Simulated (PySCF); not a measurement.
Gas-phase reaction: BH2 + 2 C2H4 → B(CH3)3 + CH

Computed with PySCF and rigid-rotor harmonic-oscillator thermochemistry at 1 bar. † marks an energy on the PBE0/def2-TZVP geometry and frequencies; other levels use their own. 6-31G* has spherical d functions here. Open shells (unrestricted): BH2 (multiplicity 2), CH (multiplicity 2); the rest are closed-shell singlets. Spin-orbit splitting is ignored; it lowers the true energy and changes the entropy of CH. B3LYP is the form with VWN-RPA correlation. Warning, spin contamination: CH (M06-2X/def2-TZVP†, PBE/def2-SVP, PBE0/def2-SVP†, ωB97X-V/def2-TZVP†).

```
level               ΔH°(298 K), kJ
------------------  --------------
B3LYP/6-31G*            (withheld)
M06-2X/def2-TZVP†               53
PBE/def2-SVP                    61
PBE0/def2-SVP†          (withheld)
ωB97X-V/def2-TZVP†              31
```

Question: Complete the blanks.

Answer: 
- B3LYP/6-31G*, ΔH°(298 K), kJ: 59
- PBE0/def2-SVP†, ΔH°(298 K), kJ: 37
